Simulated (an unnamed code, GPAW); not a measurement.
# SrZrO3 (001), ZrO2 faces, 2 units: simulated STM images

Aim: Tersoff-Hamann images of SrZrO3 (001), ZrO2 faces, 2 units at several biases.

Main program and level: GPAW 26.7.0 and the unnamed code; unnamed-code plane waves; layer without images along its normal, relaxation of atoms and in-plane cell, in the first sound run; inputs show where later runs differ.

## Step 1: Starting point

The cell holds 13 atoms: 3 Zr, 8 O and 2 Sr. Cell: a = 4.100 Å, b = 4.100 Å, c = 26.200 Å, α = 90.0°, β = 90.0°, γ = 90.0°. It derives from SrZrO3 (perovskite SrZrO3). Vacuum lies along c.

## Step 2: Relaxing the atoms

Forces are removed first; all later runs use this geometry.

The input, input.yaml:

```yaml
crystal:
  lattice:
    - [4.1, 0.0, 0.0]
    - [0.0, 4.1, 0.0]
    - [0.0, 0.0, 26.2]
  atoms:
    - { symbol: Zr, position: [0.5, 0.5, 0.3435114504] }
    - { symbol: O, position: [0.0, 0.5, 0.3435114504] }
    - { symbol: O, position: [0.5, 0.0, 0.3435114504] }
    - { symbol: Sr, position: [0.0, 0.0, 0.4217557252] }
    - { symbol: O, position: [0.5, 0.5, 0.4217557252] }
    - { symbol: Zr, position: [0.5, 0.5, 0.5] }
    - { symbol: O, position: [0.0, 0.5, 0.5] }
    - { symbol: O, position: [0.5, 0.0, 0.5] }
    - { symbol: Sr, position: [0.0, 0.0, 0.5782442748] }
    - { symbol: O, position: [0.5, 0.5, 0.5782442748] }
    - { symbol: Zr, position: [0.5, 0.5, 0.6564885496] }
    - { symbol: O, position: [0.0, 0.5, 0.6564885496] }
    - { symbol: O, position: [0.5, 0.0, 0.6564885496] }
  periodic: [true, true, false]
kpoints:
  mp_grid: { grid: [7, 7, 1] }
hamiltonian:
  xc: pbe
scf:
  occupations: { method: fermi_dirac, width: 0.05 }
relax:
  f_tol: 0.01
  max_steps: 90
  cell: {}
```

On the command line:

```console
$ dft run input.yaml --threads 4 --pin off --max-ram 8192MiB --backend cpu --events-out ev --progress --plain --runs-dir out
```

Numbers of over 12 decimals in the logs are rounded to 6 here.

The log of the run:

```text
Warning: crystal.periodic: the lattice vector that does not repeat stood 0.000° off the slab's normal, 26.200 Å along it as the deck builds it. The run solves the slab on a vector along the normal, 40.200 Å long, with every atom where it was (on the deck's vector they left 18.00 Å outside them, and the widest stretch free of ions among them is 2.05 Å). A fractional position that the run reports is one of the run's ce [...]
crystal.periodic: the lattice vector that does not repeat stood 0.000° off the slab's normal, 26.200 Å along it as the deck builds it. The run solves the slab on a vector along the normal, 40.200 Å long, with every atom where it was (on the deck's vector they left 18.00 Å outside them, and the widest stretch free of ions among them is 2.05 Å). A fractional position that the run reports is one of the run's cell, which [...]
Engine: dft, x86_64-unknown-linux-gnu
Pseudopotentials: kind: paw
Pseudopotential: Zr, paw, valence charge 12, recommended cutoff 420 eV (normal), Zr.paw
Pseudopotential: O, paw, valence charge 6, recommended cutoff 420 eV (normal), O.paw
Pseudopotential: Sr, paw, valence charge 10, recommended cutoff 420 eV (normal), Sr.paw
Functional definition: PBE
  parameter kappa = 0.804
  parameter beta = 0.066725
  exchange = pbe_x(kappa = kappa, mu = beta*pi^2/3)
  correlation = pbe_c(beta = beta)
Crystal: 13 atoms, lattice volume = 675.762 Å³
Basis set: ecut = 420 eV, 13175 PW (Γ), exchange–correlation on 60×60×540 points (8 copies of the dense FFT grid, shifted against one another)
Bands: 65, of which v1, the nominal top of the filled ones, is band 52 counted from 1 (51 counted from 0)
Symmetry: 16 space group operations
Space group: P4/mmm (ITA 123), of the structure as read, at distance tolerance 8.8e-5 Å
k-points: 10 of 49
Non-local potential: Zr, projectors of the file, l = 0: 3, l = 1: 2, l = 2: 2, l = 3: 2
Non-local potential: O, projectors of the file, l = 0: 2, l = 1: 2, l = 2: 1
Non-local potential: Sr, projectors of the file, l = 0: 3, l = 1: 2, l = 2: 2
PAW form: soft (Blöchl's): semilocal exchange-correlation on the pseudo side does not see the compensation charge
PAW one-centre angular grid: Zr, 590 points (default); XC on 64 Gauss nodes
PAW one-centre angular grid: O, 110 points (default); XC on 64 Gauss nodes
PAW one-centre angular grid: Sr, 110 points (default); XC on 64 Gauss nodes
Initial density: superposition of atomic densities (neutral atoms: chi_scale 0, normalization atom), corrected by the library's trained network
Initial wavefunctions: pseudopotential atomic-orbital guess
Functional: x = pbe(κ = 0.804, μ = 0.219515), c = pbe(β = 0.066725)
SCF iter   1: F=—  HF=-24199.994872 eV  |F-HF|=—  |Δ(HF+E_count)|=         —  Δρ=1.24e-3  dr2=2.36e-2  ethr=1.77e-3  ⟨swp⟩=17.2  Hψ=4813  notcnv=0  defer=3
preconditioner: auto → Resta (q_TF=auto, 1.997 Å⁻¹)  ε∞=2.0  [insulator: Δε(μ)=2.574 eV  Ē_g=12.272 eV  σ=0.050 eV  W_gap=1.00  n_scr=92 (ndim 8)  ℏωp=12.5 eV  f_vac=0.710  D(μ)=0.00/eV (n_scr^D=0)  ε∞_Penn≈2.0  vacuum switching on, ρ_ref=1.1e-2 e/Å³]
SCF iter   2: F=—  HF=-24199.995139 eV  |F-HF|=—  |Δ(HF+E_count)|=   2.67e-4  Δρ=8.28e-4  dr2=4.40e-3  ethr=2.27e-5  ⟨swp⟩=3.6  Hψ=1542  notcnv=0  defer=66
SCF iter   3: F=—  HF=-24199.995211 eV  |F-HF|=—  |Δ(HF+E_count)|=   7.17e-5  Δρ=3.48e-4  dr2=6.22e-4  ethr=4.23e-6  ⟨swp⟩=2.8  Hψ=1086  notcnv=0  defer=66
SCF iter   4: F=—  HF=-24199.995652 eV  |F-HF|=—  |Δ(HF+E_count)|=   4.42e-4  Δρ=1.49e-4  dr2=9.45e-5  ethr=5.98e-7  ⟨swp⟩=2.5  Hψ=1122  notcnv=0  defer=66
SCF iter   5: F=—  HF=-24199.995972 eV  |F-HF|=—  |Δ(HF+E_count)|=   3.20e-4  Δρ=3.89e-5  dr2=8.41e-6  ethr=9.08e-8  ⟨swp⟩=2.9  Hψ=1268  notcnv=0  defer=66
SCF iter   6: F=—  HF=-24199.995983 eV  |F-HF|=—  |Δ(HF+E_count)|=   1.10e-5  Δρ=2.09e-5  dr2=2.59e-6  ethr=8.08e-9  ⟨swp⟩=3.0  Hψ=1277  notcnv=0  defer=65
SCF iter   7: F=—  HF=-24199.995983 eV  |F-HF|=—  |Δ(HF+E_count)|=   1.56e-7  Δρ=5.59e-6  dr2=1.39e-7  ethr=2.49e-9  ⟨swp⟩=2.8  Hψ=1097  notcnv=0  defer=65
SCF iter   8: F=-24199.995983 eV  HF=-24199.995983 eV  |F-HF|=1.25e-7  |Δ(HF+E_count)|=   3.58e-7  Δρ=2.23e-6  dr2=2.41e-8  ethr=9.62e-11  ⟨swp⟩=6.6  Hψ=2955  notcnv=0
SCF 1 converged in 8 iterations: F = -24199.995983 eV  dr2 = 2.41e-8
  greatest PAW one-centre occupation: 0.995 electrons in one spin orbital (limit 2), on the Zr atom at site 5 (counted from 0), in its partial waves of l = 0
relax step   1: F+E_penalty+E_count = -24199.99598350 eV  Δ(F+E_penalty+E_count) = +0.000e0 eV  max|allowed force component| = 1.039e0 eV/Å  Δτ_max = 0.0000 Å  P = +5.036 N/m  Ω = 675.762 Å³  fix = [c, alpha, beta]  reactions: c +0.000 N/m  (8 SCF iters, dr2 threshold 1.00e-7 eV, accepted)
Crystal: 13 atoms, lattice volume = 686.244 Å³
Basis set: ecut = 420 eV, 13359 PW (Γ), exchange–correlation on 60×60×540 points (8 copies of the dense FFT grid, shifted against one another)
Initial density: handed on by an earlier stage of this run
Initial wavefunctions: those handed on with the density
iter 1 solved again at ethr=1.39e-4 eV; its pass at ethr=3.10e-3 eV (dr2=1.45e-1 eV) is discarded
SCF iter   1: F=—  HF=-24200.209928 eV  |F-HF|=—  |Δ(HF+E_count)|=         —  Δρ=3.31e-3  dr2=1.58e-1  ethr=1.39e-4  ⟨swp⟩=3.6  Hψ=4502  notcnv=0  defer=1
preconditioner: auto → Resta (q_TF=auto, 1.992 Å⁻¹)  ε∞=2.0  [insulator: Δε(μ)=3.062 eV  Ē_g=12.171 eV  σ=0.050 eV  W_gap=1.00  n_scr=92 (ndim 8)  ℏωp=12.4 eV  f_vac=0.710  D(μ)=0.00/eV (n_scr^D=0)  ε∞_Penn≈2.0  vacuum switching on, ρ_ref=1.1e-2 e/Å³]
SCF iter   2: F=—  HF=-24200.174197 eV  |F-HF|=—  |Δ(HF+E_count)|=   3.57e-2  Δρ=2.19e-3  dr2=2.58e-2  ethr=1.39e-4  ⟨swp⟩=4.3  Hψ=1315  notcnv=0  defer=6
SCF iter   3: F=—  HF=-24200.171400 eV  |F-HF|=—  |Δ(HF+E_count)|=   2.80e-3  Δρ=1.12e-3  dr2=8.02e-3  ethr=2.48e-5  ⟨swp⟩=2.9  Hψ=1314  notcnv=0  defer=27
SCF iter   4: F=—  HF=-24200.170706 eV  |F-HF|=—  |Δ(HF+E_count)|=   6.94e-4  Δρ=4.66e-4  dr2=1.28e-3  ethr=7.71e-6  ⟨swp⟩=2.7  Hψ=1032  notcnv=0  defer=27
SCF iter   5: F=—  HF=-24200.171035 eV  |F-HF|=—  |Δ(HF+E_count)|=   3.29e-4  Δρ=1.49e-4  dr2=1.19e-4  ethr=1.23e-6  ⟨swp⟩=2.8  Hψ=1165  notcnv=0  defer=28
SCF iter   6: F=—  HF=-24200.171082 eV  |F-HF|=—  |Δ(HF+E_count)|=   4.68e-5  Δρ=7.48e-5  dr2=3.41e-5  ethr=1.14e-7  ⟨swp⟩=3.0  Hψ=1191  notcnv=0  defer=28
SCF iter   7: F=—  HF=-24200.171087 eV  |F-HF|=—  |Δ(HF+E_count)|=   4.98e-6  Δρ=1.97e-5  dr2=2.36e-6  ethr=3.27e-8  ⟨swp⟩=2.9  Hψ=1066  notcnv=0  defer=28
[...]
relax step   4: F+E_penalty+E_count = -24200.23383569 eV  Δ(F+E_penalty+E_count) = -6.275e-2 eV  max|allowed force component| = 1.544e-1 eV/Å  Δτ_max = 0.0333 Å  P = +0.036 N/m  Ω = 691.125 Å³  energy of the carried Pulay correction = -1.381e-2 eV  fix = [c, alpha, beta]  reactions: c +0.000 N/m  (12 SCF iters, accepted)
[...]
relax step   5: F+E_penalty+E_count = -24200.23520908 eV  Δ(F+E_penalty+E_count) = -1.373e-3 eV  max|allowed force component| = 2.465e-2 eV/Å  Δτ_max = 0.0098 Å  P = +0.349 N/m  Ω = 690.686 Å³  energy of the carried Pulay correction = -1.342e-2 eV  fix = [c, alpha, beta]  reactions: c +0.000 N/m  (5 SCF iters, dr2 threshold 1.30e-6 eV, accepted)
[...]
relax step   6: F+E_penalty+E_count = -24200.23487505 eV  Δ(F+E_penalty+E_count) = +3.340e-4 eV  max|allowed force component| = 1.106e-2 eV/Å  Δτ_max = 0.0053 Å  P = +0.048 N/m  Ω = 691.629 Å³  energy of the carried Pulay correction = -1.426e-2 eV  fix = [c, alpha, beta]  reactions: c +0.000 N/m  (7 SCF iters, dr2 threshold 9.20e-8 eV, accepted)
[...]
relax step   7: F+E_penalty+E_count = -24200.23473107 eV  Δ(F+E_penalty+E_count) = +1.440e-4 eV  max|allowed force component| = 4.743e-4 eV/Å  Δτ_max = 0.0026 Å  P = -0.004 N/m  Ω = 691.842 Å³  energy of the carried Pulay correction = -1.445e-2 eV  fix = [c, alpha, beta]  reactions: c +0.000 N/m  (7 SCF iters, dr2 threshold 7.64e-9 eV, accepted)
[...]
relax step   8: F+E_penalty+E_count = -24200.25156743 eV  Δ(F+E_penalty+E_count) = -1.684e-2 eV  max|allowed force component| = 5.124e-4 eV/Å  Δτ_max = 0.0000 Å  P = +0.192 N/m  Ω = 691.842 Å³  fix = [c, alpha, beta]  reactions: c +0.000 N/m  stress off target by 1.92e-1 N/m on what of the cell is left free  SCF on the basis re-selected at this cell (its energy is not comparable with the rows above)  (8 SCF iters)
[...]
relax step   9: F+E_penalty+E_count = -24200.25112896 eV  Δ(F+E_penalty+E_count) = +4.385e-4 eV  max|allowed force component| = 1.559e-3 eV/Å  Δτ_max = 0.0009 Å  P = -0.009 N/m  Ω = 692.443 Å³  energy of the carried Pulay correction = -5.266e-4 eV  fix = [c, alpha, beta]  reactions: c +0.000 N/m  (6 SCF iters, dr2 threshold 2.79e-8 eV, accepted)
iter 1 solved again at ethr=5.61e-7 eV; its pass at ethr=3.10e-3 eV (dr2=5.84e-4 eV) is discarded
SCF iter   1: F=—  HF=-24200.250643 eV  |F-HF|=—  |Δ(HF+E_count)|=         —  Δρ=1.64e-5  dr2=2.74e-7  ethr=5.61e-7  ⟨swp⟩=6.2  Hψ=7319  notcnv=0
eigensolver tolerance schedule: the retry pair's looser diagonalisation over-reported the residual by 2131.82 of it (diagonalisation noise at 0.63 of the residual, at the tolerance the schedule requests for it); recorded, not acted on — ethr = c·dr2/N_el stays at c = 1.0e-1
preconditioner: auto → Resta (q_TF=auto, 1.989 Å⁻¹)  ε∞=2.0  [insulator: Δε(μ)=3.045 eV  Ē_g=12.136 eV  σ=0.050 eV  W_gap=1.00  n_scr=92 (ndim 8)  ℏωp=12.3 eV  f_vac=0.711  D(μ)=0.00/eV (n_scr^D=0)  ε∞_Penn≈2.0  vacuum switching on, ρ_ref=1.1e-2 e/Å³]
SCF iter   2: F=—  HF=-24200.251396 eV  |F-HF|=—  |Δ(HF+E_count)|=   7.53e-4  Δρ=9.52e-6  dr2=2.35e-7  ethr=2.63e-10  ⟨swp⟩=5.8  Hψ=2558  notcnv=0
SCF iter   3: F=—  HF=-24200.251421 eV  |F-HF|=—  |Δ(HF+E_count)|=   2.49e-5  Δρ=6.34e-6  dr2=3.23e-8  ethr=2.26e-10  ⟨swp⟩=2.1  Hψ=882  notcnv=0
SCF iter   4: F=—  HF=-24200.251477 eV  |F-HF|=—  |Δ(HF+E_count)|=   5.60e-5  Δρ=3.64e-6  dr2=1.13e-8  ethr=3.10e-11  ⟨swp⟩=3.2  Hψ=1183  notcnv=0
SCF iter   5: F=—  HF=-24200.251524 eV  |F-HF|=—  |Δ(HF+E_count)|=   4.66e-5  Δρ=6.96e-7  dr2=2.26e-9  ethr=1.09e-11  ⟨swp⟩=3.8  Hψ=1582  notcnv=0
SCF iter   6: F=—  HF=-24200.251526 eV  |F-HF|=—  |Δ(HF+E_count)|=   2.02e-6  Δρ=2.12e-7  dr2=3.08e-10  ethr=2.17e-12  ⟨swp⟩=2.8  Hψ=1209  notcnv=0
SCF iter   7: F=-24200.251526 eV  HF=-24200.251526 eV  |F-HF|=2.98e-8  |Δ(HF+E_count)|=   8.29e-9  Δρ=4.31e-8  dr2=1.71e-11  ethr=1.00e-12  ⟨swp⟩=5.6  Hψ=3436  notcnv=0
SCF 10 converged in 7 iterations: F = -24200.251526 eV  dr2 = 1.71e-11
relax step  10: F+E_penalty+E_count = -24200.25152590 eV  Δ(F+E_penalty+E_count) = -3.969e-4 eV  max|allowed force component| = 1.590e-3 eV/Å  Δτ_max = 0.0000 Å  P = -0.006 N/m  Ω = 692.443 Å³  fix = [c, alpha, beta]  reactions: c +0.000 N/m  stress off target by 6.21e-3 N/m on what of the cell is left free  SCF on the basis re-selected at this cell (its energy is not comparable with the rows above)  (7 SCF iters)
basis re-selected at this cell: Δ(F+E_penalty+E_count) = -3.969e-4 eV, ΔP = +0.003 N/m vs the last step (what re-selecting the basis moved, of the pressure what is left beyond the Pulay correction that the steps carried, after the strain that the cell walked since its last selection, with what the two solves' SCF thresholds leave and, on support functions, any second-order correction that the steps lacked; it is no m [...]
SCF converged after 7 iterations
Free energy (F): -24200.251526 eV
Harris-Foulkes:  -24200.251526 eV  (|F-HF|=2.98e-8)
Internal energy: -24200.251526 eV  (E = F + TS)
E sigma→0 (E₀):  -24200.251526 eV
Fermi energy:    -3.026531 eV
--- Per-component energies (eV) ---
  E_band       = -1904.905416
  E_kinetic    = 2898.262510
  E_local      = -377687.110463  (includes V_loc(G=0)·N_el)
  E_nonlocal   = 1013.970632
  E_hartree    = 187065.705962
  E_xc         = -1429.649463
  E_vxc        = -1659.696831  (∫ρ·V_xc dr)
  E_paw        = -15511.238031  (= ΣΔE_a)
  E_vpaw       = -601.765192  (= ΣTr[D̂ρ^β])
  E_aug_tail   = 0.019851  (compensation charges beyond the density's cutoff)
  E_ewald      = 179449.787476
  E_smearing   = -0.000000  (= −TS)
  E_closure    = -0.000000  (closes the sum)
  Σ components = -24200.251526   (vs F -24200.251526, Δ=0.00e0)
--- Forces (eV/Å), atoms counted from 1 ---
  atom   1  Zr     0.00000000     0.00000000    -0.00024829
  atom   2  O      0.00000000     0.00000000     0.00159024
  atom   3  O      0.00000000     0.00000000     0.00159024
  atom   4  Sr     0.00000000     0.00000000    -0.00142317
  atom   5  O      0.00000000     0.00000000    -0.00109470
  atom   6  Zr     0.00000000    -0.00000000     0.00000000
  atom   7  O     -0.00000000    -0.00000000     0.00000000
  atom   8  O      0.00000000     0.00000000     0.00000000
  atom   9  Sr     0.00000000     0.00000000     0.00142317
  atom  10  O      0.00000000     0.00000000     0.00109470
  atom  11  Zr     0.00000000     0.00000000     0.00024829
  atom  12  O      0.00000000     0.00000000    -0.00159024
  atom  13  O      0.00000000     0.00000000    -0.00159024
  max |Σ_I F_I| component: 2.08e-17 eV/Å
--- 2D stress c σ (N/m, compression-positive) ---
       -0.006214       0.000000       0.000000
        0.000000      -0.006214       0.000000
        0.000000       0.000000       0.000000
  P = ½ c Tr σ = -0.0062 N/m
--- Relaxed structure (8 steps of the walk, 7 accepted, 2 SCFs on fresh bases) ---
  F+E_penalty+E_count = -24200.25152590 eV   max|allowed force component| = 1.590e-3 eV/Å   (the final SCF, on the basis selected at the relaxed cell)
  cell:  # Å, volume = 692.4427 Å³
    - [4.150294, 0, 0.0]
    - [0, 4.150294, 0.0]
    - [0.0, 0.0, 40.19999999808]
  atoms:
    - { symbol: Zr, position: [0.500000, 0.500000, 0.224708] }
    - { symbol: O, position: [0, 0.500000, 0.224534] }
    - { symbol: O, position: [0.500000, 0, 0.224534] }
    - { symbol: Sr, position: [0, 0, 0.270675] }
    - { symbol: O, position: [0.500000, 0.500000, 0.273666] }
    - { symbol: Zr, position: [0.500000, 0.500000, 0.325871] }
    - { symbol: O, position: [0, 0.500000, 0.325871] }
    - { symbol: O, position: [0.500000, 0, 0.325871] }
    - { symbol: Sr, position: [0, 0, 0.381066] }
    - { symbol: O, position: [0.500000, 0.500000, 0.378075] }
    - { symbol: Zr, position: [0.500000, 0.500000, 0.427033] }
    - { symbol: O, position: [0, 0.500000, 0.427207] }
    - { symbol: O, position: [0.500000, 0, 0.427207] }
```

It took 50 s on 4 threads of Intel Xeon Platinum 8488C (Sapphire Rapids), shared host; peak memory 1.6 GiB; 3.2 min of CPU time.

Step by step:

| step | energy less that of the first step (eV) | largest force component (eV/Å) | volume (Å³) |
| --- | --- | --- | --- |
| 1 | 0.0000 | 1.0392 | 675.76 |
| 2 | -0.1751 | 1.4058 | 686.24 |
| 3 | -0.0827 | 2.3751 | 696.16 |
| 4 | -0.2379 | 0.1544 | 691.13 |
| 5 | -0.2392 | 0.0246 | 690.69 |
| 6 | -0.2389 | 0.0111 | 691.63 |
| 7 | -0.2387 | 0.0005 | 691.84 |
| 8* | -0.2556 | 0.0005 | 691.84 |
| 9 | -0.2551 | 0.0016 | 692.44 |
| 10* | -0.2555 | 0.0016 | 692.44 |

Relaxation steps marked * repeat the geometry before them on a plane-wave basis chosen anew for their cell, so energy and pressure can jump there. Relaxation step 3 was tried and not accepted.

Forces are held to the 16 operations that the run works with; a distortion that breaks them can't arise in this run.

| cell as run | before | after | change |
| --- | --- | --- | --- |
| a (Å) | 4.100 | 4.150 | +1.2 % |
| b (Å) | 4.100 | 4.150 | +1.2 % |

The atoms that moved most (Å, along periodic axes as changes of fractional coordinates times the final cell, across vacuum about the mean position):

| atom | dx | dy | dz | length |
| --- | --- | --- | --- | --- |
| Sr9 | 0.000 | 0.000 | 0.169 | 0.169 |
| Sr4 | 0.000 | 0.000 | -0.169 | 0.169 |
| O10 | 0.000 | 0.000 | 0.049 | 0.049 |
| O5 | 0.000 | 0.000 | -0.049 | 0.049 |
| Zr11 | 0.000 | 0.000 | -0.033 | 0.033 |
| Zr1 | 0.000 | 0.000 | 0.033 | 0.033 |
| O3 | 0.000 | 0.000 | 0.026 | 0.026 |
| O2 | 0.000 | 0.000 | 0.026 | 0.026 |

Numbers from this step:

- free energy: -24200.2515 eV
- gap by band count: 3.045 eV
- symmetry operations: 16

The relaxation lowered the energy of the cell by 0.256 eV.

[end of part 1 of 3]

[Logs are printed without paths, hosts, clocks, repeated set-up lines and the standing remarks that a program may print on its own settings, such as how far it seeks lower states.]

[Hosts, paths, dates, database ids (printed as entryN), source tags and the programs' standing remarks are cut or masked in the printed files.]
